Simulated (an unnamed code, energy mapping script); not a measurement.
# CrTe: energy mapping under PBE+U with a computed U, part 2 of 3

Aim: the exchange couplings of CrTe from the energies of a few collinear orders, and the ordering temperature that they give.

PBE with U on Cr d by linear response, ortho-atomic projectors; plane waves, U on orthogonalised atomic orbitals unless named otherwise, collinear spin, no spin–orbit coupling.

So far. Step 4 (Run 1 (parallel; cell A, 4 atoms)): The run ends ferromagnetic.

### 5. Run 2 (compensated +−; cell A, 4 atoms)

Level of this step: PBE with U = 4.16 eV on Cr d, ortho-atomic projectors (unnamed code).

This order reverses 2 of the 2 neighbours at 3.11 Å, 0 of the 6 neighbours at 3.98 Å and 12 of the 12 neighbours at 5.05 Å, counted for an average magnetic atom.

Contents of input.yaml:

```yaml
crystal:
  lattice:
    - [3.981, 0.0, 0.0]
    - [-1.9905, 3.447647132, 0.0]
    - [0.0, 0.0, 6.211]
  atoms:
    - { symbol: Cr, position: [0.0, 0.0, 0.0], spin: 3.0 }
    - { symbol: Cr, position: [0.0, 0.0, 0.5], spin: -3.0 }
    - { symbol: Te, position: [0.333333333, 0.666666667, 0.25] }
    - { symbol: Te, position: [0.666666667, 0.333333333, 0.75] }
magnetization:
  spin_polarized: true
kpoints:
  mp_grid: { grid: [11, 11, 6] }
hamiltonian:
  xc: pbe
  hubbard:
    sites:
      - { species: Cr, l: d, u_eff: 4.16 }
      - { site: 0, l: d, u_eff: 4.16, starting_ns: [{ spin: up, occupation_matrix: cr1_major }, { spin: down, occupation_matrix: cr1_minor }] }
      - { site: 1, l: d, u_eff: 4.16, starting_ns: [{ spin: up, occupation_matrix: cr2_minor }, { spin: down, occupation_matrix: cr2_major }] }
    projectors: ortho-atomic
    occupation_matrices:
      cr1_major:
        matrix:
          - [0.979, 0.0, 0.0, 0.0, 0.0]
          - [0.0, 0.892, 0.0, 0.0, -0.064]
          - [0.0, 0.0, 0.892, -0.064, 0.0]
          - [0.0, 0.0, -0.064, 0.939, 0.0]
          - [0.0, -0.064, 0.0, 0.0, 0.939]
      cr1_minor:
        matrix:
          - [0.038, 0.0, 0.0, 0.0, 0.0]
          - [0.0, 0.092, 0.0, 0.0, 0.044]
          - [0.0, 0.0, 0.092, 0.044, 0.0]
          - [0.0, 0.0, 0.044, 0.062, 0.0]
          - [0.0, 0.044, 0.0, 0.0, 0.062]
      cr2_major:
        matrix:
          - [0.979, 0.0, 0.0, 0.0, 0.0]
          - [0.0, 0.892, 0.0, 0.0, 0.064]
          - [0.0, 0.0, 0.892, 0.064, 0.0]
          - [0.0, 0.0, 0.064, 0.939, 0.0]
          - [0.0, 0.064, 0.0, 0.0, 0.939]
      cr2_minor:
        matrix:
          - [0.038, 0.0, 0.0, 0.0, 0.0]
          - [0.0, 0.092, 0.0, 0.0, -0.044]
          - [0.0, 0.0, 0.092, -0.044, 0.0]
          - [0.0, 0.0, -0.044, 0.062, 0.0]
          - [0.0, -0.044, 0.0, 0.0, 0.062]
scf:
  occupations: { method: fermi_dirac, width: 0.05 }
output:
  eigenvalues: true
```

Launch:

```bash
> dft run input.yaml --threads 4 --pin off --max-ram 8192MiB --backend cpu --events-out ev --progress --plain --runs-dir out
```

Numbers of over 12 decimals in the logs are rounded to 6 here.

The log of the run:

```text
[...]
Crystal: 4 atoms, lattice volume = 85.246 Å³
Basis set: ecut = 420 eV, 1701 PW (Γ)
Bands: 40, of which v1, the nominal top of the filled ones, is band 30 counted from 1 (29 counted from 0)
Symmetry: 12 space group operations
[...]
k-points: 84 of 726
[...]
Starting moments: Σ|m| = 6 μB on 2 of 4 sites
[...]
SCF iter   1: F=—  HF=-20710.993708 eV  |F-HF|=—  |Δ(HF+E_count)|=         —  Δρ=3.97e-2 (↑3.97e-2 ↓3.97e-2)  dr2=3.67e0  dr2_m=5.50e-1  M=-0.000 μB ∫|m|=7.928 μB  β_m=1.00  ethr=3.10e-3  ⟨swp⟩=5.7  Hψ=25548  notcnv=0  defer=81
[...]
SCF iter  13: F=-20711.483284 eV  HF=-20711.483284 eV  |F-HF|=2.34e-9  |Δ(HF+E_count)|=   4.15e-7  Δρ=5.78e-6 (↑5.78e-6 ↓5.28e-6)  dr2=2.33e-8  dr2_m=1.73e-8  M=-0.000 μB ∫|m|=8.776 μB  ethr=1.67e-10  ⟨swp⟩=8.6  Hψ=23309  notcnv=0
SCF 1 converged in 13 iterations: F = -20711.483284 eV  dr2 = 2.33e-8
[...]
SCF converged after 13 iterations
Magnetization: -0.0000 μB (30.0000 up, 30.0000 down)
Absolute magnetization: 8.7823 μB (∫|ρ↑−ρ↓|, with the PAW one-centre terms)
[...]
Per-site moments (μB) at R_I (Å): [(3.884729, 1.144182), (-3.884748, 1.144182), (6.416758564426748e-7, 1.144182), (6.416758567229995e-7, 1.144182)]
Free energy (F): -20711.483284 eV
[...]
Internal energy: -20711.453863 eV  (E = F + TS)
E sigma→0 (E₀):  -20711.468573 eV
Entropy (-TS):   -0.029421 eV (-7.355 meV/atom)
Fermi energy:    12.962833 eV
[...]
--- Specified on-site occupations, and those of the state reported ---
  electrons in the specified blocks: 9.9740 specified, 9.9574 found
[...]
--- Band table (eV; the first three rows and the last of 168) ---
  k-point 0 ↑: bands = [... 26 lower, 12.3650, 12.3650, 12.8474, 12.8474, 12.9267, 15.9756, 16.7077, 16.7077, ... 6 higher]
  k-point 1 ↑: bands = [... 26 lower, 11.9832, 11.9832, 12.3650, 13.2801, 13.2801, 15.9024, 16.6217, 16.6217, ... 6 higher]
  k-point 2 ↑: bands = [... 26 lower, 11.3585, 11.5853, 11.5853, 13.7992, 13.7992, 15.7483, 16.4186, 16.4186, ... 6 higher]
  k-point 83 ↓: bands = [... 26 lower, 9.9898, 10.3200, 10.3822, 13.0584, 13.3791, 16.2564, 16.7415, 16.8727, ... 6 higher]
Occupation matrices written to <dir>
```

Run time: 10 s. Hardware: 4 threads of Arm Neoverse V1, shared host; peak memory 0.82 GiB; 40 s of CPU time.

Spin moment in the sphere by atom:

| atom | spin moment in the sphere (μB) |
| --- | --- |
| Cr1 | 3.88 |
| Cr2 | -3.88 |
| Te3 | 0.00 |
| Te4 | 0.00 |

The run ends antiferromagnetic, 304.62 meV a magnetic atom above the parallel order of its cell (energies taken at zero occupation width, not the printed F).

### 6. Parallel start in cell B (8 atoms)

A new cell needs its own zero of energy.

input.yaml, as its differences from that of step 5:

```diff
@@ -2,10 +2,14 @@
   lattice:
-    - [3.981, 0.0, 0.0]
-    - [-1.9905, 3.447647132, 0.0]
-    - [0.0, 0.0, 6.211]
+    - [-3.981, 0.0, 0.0]
+    - [0.0, 6.895294264, 0.0]
+    - [1.9905, -3.447647132, -6.211]
   atoms:
     - { symbol: Cr, position: [0.0, 0.0, 0.0], spin: 3.0 }
-    - { symbol: Cr, position: [0.0, 0.0, 0.5], spin: -3.0 }
-    - { symbol: Te, position: [0.333333333, 0.666666667, 0.25] }
-    - { symbol: Te, position: [0.666666667, 0.333333333, 0.75] }
+    - { symbol: Cr, position: [0.5, 0.5, 0.0], spin: 3.0 }
+    - { symbol: Cr, position: [0.75, 0.75, 0.5], spin: 3.0 }
+    - { symbol: Cr, position: [0.25, 0.25, 0.5], spin: 3.0 }
+    - { symbol: Te, position: [0.875, 0.208333334, 0.75] }
+    - { symbol: Te, position: [0.375, 0.708333333, 0.75] }
+    - { symbol: Te, position: [0.125, 0.791666666, 0.25] }
+    - { symbol: Te, position: [0.625, 0.291666667, 0.25] }
 magnetization:
@@ -13,3 +17,3 @@
 kpoints:
-  mp_grid: { grid: [11, 11, 6] }
+  mp_grid: { grid: [12, 6, 12] }
 hamiltonian:
@@ -20,3 +24,5 @@
       - { site: 0, l: d, u_eff: 4.16, starting_ns: [{ spin: up, occupation_matrix: cr1_major }, { spin: down, occupation_matrix: cr1_minor }] }
-      - { site: 1, l: d, u_eff: 4.16, starting_ns: [{ spin: up, occupation_matrix: cr2_minor }, { spin: down, occupation_matrix: cr2_major }] }
+      - { site: 1, l: d, u_eff: 4.16, starting_ns: [{ spin: up, occupation_matrix: cr1_major }, { spin: down, occupation_matrix: cr1_minor }] }
+      - { site: 2, l: d, u_eff: 4.16, starting_ns: [{ spin: up, occupation_matrix: cr2_major }, { spin: down, occupation_matrix: cr2_minor }] }
+      - { site: 3, l: d, u_eff: 4.16, starting_ns: [{ spin: up, occupation_matrix: cr2_major }, { spin: down, occupation_matrix: cr2_minor }] }
     projectors: ortho-atomic
```

The log of the run:

```text
[...]
Crystal: 8 atoms, lattice volume = 170.493 Å³
Basis set: ecut = 420 eV, 3373 PW (Γ)
Bands: 80, of which v1, the nominal top of the filled ones, is band 60 counted from 1 (59 counted from 0)
Symmetry: 16 space group operations
[...]
k-points: 154 of 864
[...]
Starting moments: Σ|m| = 12 μB on 4 of 8 sites
[...]
k-point 1 ↑: bands = [... 56 lower, 10.0959, 10.1521, 10.3824, 10.4164, 10.6006, 10.6013, 11.6113, 12.3035, ... 16 higher]
  k-point 2 ↑: bands = [... 56 lower, 10.0700, 10.1787, 10.3635, 10.4332, 10.4383, 10.4389, 11.4834, 11.8876, ... 16 higher]
  k-point 153 ↓: bands = [... 56 lower, 16.5972, 16.5972, 16.8638, 16.8638, 17.1204, 17.1204, 17.3206, 17.3206, ... 16 higher]
Occupation matrices written to <dir>
[key lines of the parts left out:]
SCF converged after 13 iterations
Magnetization: 16.0000 μB (68.0000 up, 52.0000 down)
Free energy (F): -41424.172679 eV
Fermi energy:    13.092513 eV
```

Run time: 2.2 min. Hardware: 4 threads; peak memory 3.2 GiB; 8.2 min of CPU time.

The run ends ferromagnetic. For each magnetic atom its energy differs from the parallel run of the first cell by -1.72 meV, an error that one common reference would have brought in.

### 7. Order 4: compensated +−+−, cell B of 8 atoms

This order reverses 1 of the 2 neighbours at 3.11 Å, 4 of the 6 neighbours at 3.98 Å and 6 of the 12 neighbours at 5.05 Å, counted for an average magnetic atom.

input.yaml, as its differences from that of step 6:

```diff
@@ -7,5 +7,5 @@
     - { symbol: Cr, position: [0.0, 0.0, 0.0], spin: 3.0 }
-    - { symbol: Cr, position: [0.5, 0.5, 0.0], spin: 3.0 }
+    - { symbol: Cr, position: [0.5, 0.5, 0.0], spin: -3.0 }
     - { symbol: Cr, position: [0.75, 0.75, 0.5], spin: 3.0 }
-    - { symbol: Cr, position: [0.25, 0.25, 0.5], spin: 3.0 }
+    - { symbol: Cr, position: [0.25, 0.25, 0.5], spin: -3.0 }
     - { symbol: Te, position: [0.875, 0.208333334, 0.75] }
@@ -24,5 +24,5 @@
       - { site: 0, l: d, u_eff: 4.16, starting_ns: [{ spin: up, occupation_matrix: cr1_major }, { spin: down, occupation_matrix: cr1_minor }] }
-      - { site: 1, l: d, u_eff: 4.16, starting_ns: [{ spin: up, occupation_matrix: cr1_major }, { spin: down, occupation_matrix: cr1_minor }] }
+      - { site: 1, l: d, u_eff: 4.16, starting_ns: [{ spin: up, occupation_matrix: cr1_minor }, { spin: down, occupation_matrix: cr1_major }] }
       - { site: 2, l: d, u_eff: 4.16, starting_ns: [{ spin: up, occupation_matrix: cr2_major }, { spin: down, occupation_matrix: cr2_minor }] }
-      - { site: 3, l: d, u_eff: 4.16, starting_ns: [{ spin: up, occupation_matrix: cr2_major }, { spin: down, occupation_matrix: cr2_minor }] }
+      - { site: 3, l: d, u_eff: 4.16, starting_ns: [{ spin: up, occupation_matrix: cr2_minor }, { spin: down, occupation_matrix: cr2_major }] }
     projectors: ortho-atomic
```

The log of the run:

```text
[...]
Crystal: 8 atoms, lattice volume = 170.493 Å³
Basis set: ecut = 420 eV, 3373 PW (Γ)
Bands: 80, of which v1, the nominal top of the filled ones, is band 60 counted from 1 (59 counted from 0)
Symmetry: 4 space group operations
[...]
k-points: 154 of 864 (time reversal used)
[...]
Starting moments: Σ|m| = 12 μB on 4 of 8 sites
[...]
k-point 1 ↑: bands = [... 56 lower, 12.0983, 12.5114, 12.6273, 12.8121, 13.5568, 14.0745, 15.2661, 15.6303, ... 16 higher]
  k-point 2 ↑: bands = [... 56 lower, 11.8229, 12.4065, 12.6908, 12.8440, 13.6521, 14.0187, 15.1341, 15.5706, ... 16 higher]
  k-point 153 ↓: bands = [... 56 lower, 10.8149, 11.3691, 12.0934, 12.7497, 13.2253, 13.8103, 15.1443, 15.3275, ... 16 higher]
Occupation matrices written to <dir>
[key lines of the parts left out:]
SCF converged after 13 iterations
Magnetization: 0.0001 μB (60.0001 up, 59.9999 down)
Free energy (F): -41423.518933 eV
Fermi energy:    12.965640 eV
```

The job ended after 2.9 min (4 threads; peak memory 3.3 GiB).

The run ends antiferromagnetic, 164.25 meV a magnetic atom above the parallel order of its cell (energies taken at zero occupation width, not the printed F).

### 8. Uncompensated +++− start in cell B (8 atoms)

This order reverses 1 of the 2 neighbours at 3.11 Å, 2 of the 6 neighbours at 3.98 Å and 6 of the 12 neighbours at 5.05 Å, counted for an average magnetic atom.

input.yaml, as its differences from that of step 7:

```diff
@@ -7,3 +7,3 @@
     - { symbol: Cr, position: [0.0, 0.0, 0.0], spin: 3.0 }
-    - { symbol: Cr, position: [0.5, 0.5, 0.0], spin: -3.0 }
+    - { symbol: Cr, position: [0.5, 0.5, 0.0], spin: 3.0 }
     - { symbol: Cr, position: [0.75, 0.75, 0.5], spin: 3.0 }
@@ -24,3 +24,3 @@
       - { site: 0, l: d, u_eff: 4.16, starting_ns: [{ spin: up, occupation_matrix: cr1_major }, { spin: down, occupation_matrix: cr1_minor }] }
-      - { site: 1, l: d, u_eff: 4.16, starting_ns: [{ spin: up, occupation_matrix: cr1_minor }, { spin: down, occupation_matrix: cr1_major }] }
+      - { site: 1, l: d, u_eff: 4.16, starting_ns: [{ spin: up, occupation_matrix: cr1_major }, { spin: down, occupation_matrix: cr1_minor }] }
       - { site: 2, l: d, u_eff: 4.16, starting_ns: [{ spin: up, occupation_matrix: cr2_major }, { spin: down, occupation_matrix: cr2_minor }] }
```

The log of the run:

```text
[...]
Crystal: 8 atoms, lattice volume = 170.493 Å³
Basis set: ecut = 420 eV, 3373 PW (Γ)
Bands: 80, of which v1, the nominal top of the filled ones, is band 60 counted from 1 (59 counted from 0)
Symmetry: 4 space group operations
[...]
k-points: 242 of 864
[...]
Starting moments: Σ|m| = 12 μB on 4 of 8 sites
[...]
k-point 1 ↑: bands = [... 56 lower, 10.3760, 10.9300, 11.5864, 11.7470, 12.4899, 12.5293, 12.8532, 12.8916, ... 16 higher]
  k-point 2 ↑: bands = [... 56 lower, 10.3640, 10.8402, 11.2937, 11.5038, 12.4433, 12.5515, 12.7453, 13.1258, ... 16 higher]
  k-point 241 ↓: bands = [... 56 lower, 13.0454, 14.7837, 15.0300, 15.6801, 15.8359, 16.6376, 16.7587, 16.9971, ... 16 higher]
Occupation matrices written to <dir>
[key lines of the parts left out:]
SCF converged after 17 iterations
Magnetization: 7.9922 μB (63.9961 up, 56.0039 down)
Free energy (F): -41423.499869 eV
Fermi energy:    12.990669 eV
```

Run time: 3.7 min. Hardware: 4 threads; peak memory 4.7 GiB; 14 min of CPU time.

The run ends ferrimagnetic, 170.63 meV a magnetic atom above the parallel order of its cell (energies taken at zero occupation width, not the printed F).

### 9. Parallel start in cell C (8 atoms)

The parallel order again, as the reference for this cell.

This run holds the same structure in another cell (b 6.895 → 6.211 Å, c 7.377 → 6.895 Å, α 117.9 → 90.0°, β 105.7 → 90.0°).

input.yaml, as its differences from that of step 8:

```diff
@@ -3,13 +3,13 @@
     - [-3.981, 0.0, 0.0]
-    - [0.0, 6.895294264, 0.0]
-    - [1.9905, -3.447647132, -6.211]
+    - [0.0, 0.0, -6.211]
+    - [0.0, -6.895294264, 0.0]
   atoms:
+    - { symbol: Cr, position: [0.5, 0.0, 0.5], spin: 3.0 }
     - { symbol: Cr, position: [0.0, 0.0, 0.0], spin: 3.0 }
-    - { symbol: Cr, position: [0.5, 0.5, 0.0], spin: 3.0 }
-    - { symbol: Cr, position: [0.75, 0.75, 0.5], spin: 3.0 }
-    - { symbol: Cr, position: [0.25, 0.25, 0.5], spin: -3.0 }
-    - { symbol: Te, position: [0.875, 0.208333334, 0.75] }
-    - { symbol: Te, position: [0.375, 0.708333333, 0.75] }
-    - { symbol: Te, position: [0.125, 0.791666666, 0.25] }
-    - { symbol: Te, position: [0.625, 0.291666667, 0.25] }
+    - { symbol: Cr, position: [0.5, 0.5, 0.5], spin: 3.0 }
+    - { symbol: Cr, position: [0.0, 0.5, 0.0], spin: 3.0 }
+    - { symbol: Te, position: [0.500000001, 0.75, 0.166666666] }
+    - { symbol: Te, position: [0.0, 0.75, 0.666666666] }
+    - { symbol: Te, position: [0.0, 0.25, 0.333333334] }
+    - { symbol: Te, position: [0.499999999, 0.25, 0.833333334] }
 magnetization:
@@ -17,3 +17,3 @@
 kpoints:
-  mp_grid: { grid: [12, 6, 12] }
+  mp_grid: { grid: [9, 6, 6] }
 hamiltonian:
@@ -26,3 +26,3 @@
       - { site: 2, l: d, u_eff: 4.16, starting_ns: [{ spin: up, occupation_matrix: cr2_major }, { spin: down, occupation_matrix: cr2_minor }] }
-      - { site: 3, l: d, u_eff: 4.16, starting_ns: [{ spin: up, occupation_matrix: cr2_minor }, { spin: down, occupation_matrix: cr2_major }] }
+      - { site: 3, l: d, u_eff: 4.16, starting_ns: [{ spin: up, occupation_matrix: cr2_major }, { spin: down, occupation_matrix: cr2_minor }] }
     projectors: ortho-atomic
```

The log of the run:

```text
[...]
Crystal: 8 atoms, lattice volume = 170.493 Å³
Basis set: ecut = 420 eV, 3351 PW (Γ)
Bands: 80, of which v1, the nominal top of the filled ones, is band 60 counted from 1 (59 counted from 0)
Symmetry: 16 space group operations
[...]
k-points: 80 of 324
[...]
Starting moments: Σ|m| = 12 μB on 4 of 8 sites
[...]
k-point 1 ↑: bands = [... 56 lower, 10.1767, 10.3770, 10.5730, 10.5872, 10.6645, 10.6688, 10.7879, 11.6417, ... 16 higher]
  k-point 2 ↑: bands = [... 56 lower, 10.2113, 10.4310, 10.5256, 10.6614, 10.6614, 11.1038, 11.1875, 11.2450, ... 16 higher]
  k-point 79 ↓: bands = [... 56 lower, 16.4945, 16.4945, 16.4945, 16.4945, 17.0042, 17.0042, 17.0042, 17.0042, ... 16 higher]
Occupation matrices written to <dir>
[key lines of the parts left out:]
SCF converged after 13 iterations
Magnetization: 16.0001 μB (68.0000 up, 52.0000 down)
Free energy (F): -41424.174029 eV
Fermi energy:    13.085452 eV
```

It took 59 s on 4 threads; peak memory 1.9 GiB; 3.8 min of CPU time.

The run ends ferromagnetic. For each magnetic atom its energy differs from the parallel run of the first cell by -2.17 meV, an error that one common reference would have brought in.

### 10. Run 7 (compensated +−+−; cell C, 8 atoms)

This order reverses 0 of the 2 neighbours at 3.11 Å, 4 of the 6 neighbours at 3.98 Å and 8 of the 12 neighbours at 5.05 Å, counted for an average magnetic atom.

input.yaml, as its differences from that of step 9:

```diff
@@ -7,5 +7,5 @@
     - { symbol: Cr, position: [0.5, 0.0, 0.5], spin: 3.0 }
-    - { symbol: Cr, position: [0.0, 0.0, 0.0], spin: 3.0 }
+    - { symbol: Cr, position: [0.0, 0.0, 0.0], spin: -3.0 }
     - { symbol: Cr, position: [0.5, 0.5, 0.5], spin: 3.0 }
-    - { symbol: Cr, position: [0.0, 0.5, 0.0], spin: 3.0 }
+    - { symbol: Cr, position: [0.0, 0.5, 0.0], spin: -3.0 }
     - { symbol: Te, position: [0.500000001, 0.75, 0.166666666] }
@@ -24,5 +24,5 @@
       - { site: 0, l: d, u_eff: 4.16, starting_ns: [{ spin: up, occupation_matrix: cr1_major }, { spin: down, occupation_matrix: cr1_minor }] }
-      - { site: 1, l: d, u_eff: 4.16, starting_ns: [{ spin: up, occupation_matrix: cr1_major }, { spin: down, occupation_matrix: cr1_minor }] }
+      - { site: 1, l: d, u_eff: 4.16, starting_ns: [{ spin: up, occupation_matrix: cr1_minor }, { spin: down, occupation_matrix: cr1_major }] }
       - { site: 2, l: d, u_eff: 4.16, starting_ns: [{ spin: up, occupation_matrix: cr2_major }, { spin: down, occupation_matrix: cr2_minor }] }
-      - { site: 3, l: d, u_eff: 4.16, starting_ns: [{ spin: up, occupation_matrix: cr2_major }, { spin: down, occupation_matrix: cr2_minor }] }
+      - { site: 3, l: d, u_eff: 4.16, starting_ns: [{ spin: up, occupation_matrix: cr2_minor }, { spin: down, occupation_matrix: cr2_major }] }
     projectors: ortho-atomic
```

The log of the run:

```text
[...]
Crystal: 8 atoms, lattice volume = 170.493 Å³
Basis set: ecut = 420 eV, 3351 PW (Γ)
Bands: 80, of which v1, the nominal top of the filled ones, is band 60 counted from 1 (59 counted from 0)
Symmetry: 8 space group operations
[...]
k-points: 80 of 324
[...]
Starting moments: Σ|m| = 12 μB on 4 of 8 sites
[...]
k-point 1 ↑: bands = [... 56 lower, 11.8420, 12.1299, 12.2455, 13.2166, 13.3118, 14.4880, 14.9103, 16.1577, ... 16 higher]
  k-point 2 ↑: bands = [... 56 lower, 11.4304, 11.8941, 11.9367, 13.0582, 13.6469, 14.7364, 14.8481, 16.2221, ... 16 higher]
  k-point 79 ↓: bands = [... 56 lower, 11.0750, 11.0750, 12.7868, 12.7868, 13.3047, 13.3047, 15.5740, 15.5740, ... 16 higher]
Occupation matrices written to <dir>
[key lines of the parts left out:]
SCF converged after 13 iterations
Magnetization: -0.0001 μB (59.9999 up, 60.0001 down)
Free energy (F): -41423.297666 eV
Fermi energy:    13.096368 eV
```

Wall time 47 s (4 threads); peak memory 2 GiB; 3.1 min of CPU time.

The run ends antiferromagnetic, 221.39 meV a magnetic atom above the parallel order of its cell (energies taken at zero occupation width, not the printed F).

(Continued in part 3 of 3.)

[Logs and program files are shortened in this print: banners, set-up blocks, solver, clock and traceback lines can be left out without a mark of their own.]

[Logs are printed without paths, hosts, clocks, repeated set-up lines and the standing remarks that a program may print on its own settings, such as how far it seeks lower states.]

[Hosts, paths, dates, database ids (printed as entryN), source tags and the programs' standing remarks are cut or masked in the printed files.]

[Where a cell is said to come from a database of computed structures, the database is the Materials Project.]
